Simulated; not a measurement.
Several starts with the same atoms were relaxed. [C4H9Si]+. Multiplicity 1 throughout.

Start A:

```xyz
14

C      2.4066    -0.6135    -0.1278
C      1.5310     0.3915    -0.1077
Si    -0.3210     0.1873    -0.0055
C     -1.3473     1.6721     0.5128
C     -1.1315    -1.4659    -0.3797
H      2.1165    -1.6504    -0.0852
H      3.4698    -0.4249    -0.1805
H      1.9117     1.4078    -0.1422
H     -2.0895     1.9290    -0.2408
H     -1.8953     1.4706     1.4335
H     -0.7326     2.5555     0.6860
H     -1.1462    -2.1095     0.5011
H     -0.6063    -2.0087    -1.1652
H     -2.1659    -1.3409    -0.6989
```
Charge +1, spin multiplicity 1.

Level of theory: PBE0/def2-TZVP, restricted.

```json
[
 {"": "A", "start": "reference geometry (rough xTB geometry)", "first stationary point": "minimum", "final structure": "same bonds", "point group; torsions C1-C2-Si3-C4, C4-Si3-C5-H12 (°)": "C1; -179, -67", "ΔE (kcal/mol)": "0.0"},
 {"": "B", "start": "torsions set: C1-C2-Si3-C4 = -60 deg, C4-Si3-C5-H12 = 0 deg", "first stationary point": "minimum", "final structure": "same bonds", "point group; torsions C1-C2-Si3-C4, C4-Si3-C5-H12 (°)": "C1; 0, -26", "ΔE (kcal/mol)": "0.0"},
 {"": "C", "start": "torsions set: C1-C2-Si3-C4 = 60 deg, C4-Si3-C5-H12 = -60 deg", "first stationary point": "minimum", "final structure": "same bonds", "point group; torsions C1-C2-Si3-C4, C4-Si3-C5-H12 (°)": "C1; 0, -89", "ΔE (kcal/mol)": "0.0"},
 {"": "D", "start": "flat 2D drawing taken as the geometry", "first stationary point": "minimum", "final structure": "same bonds", "point group; torsions C1-C2-Si3-C4, C4-Si3-C5-H12 (°)": "C1; -179, -68", "ΔE (kcal/mol)": "0.0"},
 {"": "E", "start": "torsions set: C1-C2-Si3-C4 = 90 deg, C4-Si3-C5-H12 = -60 deg", "first stationary point": "minimum", "final structure": "same bonds", "point group; torsions C1-C2-Si3-C4, C4-Si3-C5-H12 (°)": "C1; 179, -47", "ΔE (kcal/mol)": "0.0"},
 {"": "F", "start": "torsions set: C1-C2-Si3-C4 = 180 deg, C4-Si3-C5-H12 = -60 deg", "first stationary point": "minimum", "final structure": "same bonds", "point group; torsions C1-C2-Si3-C4, C4-Si3-C5-H12 (°)": "C1; -179, -67", "ΔE (kcal/mol)": "0.0"}
]
```

ΔE is the electronic energy of the final structure above the lowest one found. Bonds are judged by distance (1.2 times the sum of covalent radii, 1.32 for bridging hydrogen, 1.5 where pieces are held stiffly; atoms across a flat four-ring of two O, N, S or halogen bridges, and doubly bridged s-block atoms, are not joined). An optimiser finds the nearest stationary point, so a lower structure may exist.
D: The run left the plane of its flat start without a push: numerical noise or an electronic solution of lower symmetry broke it.
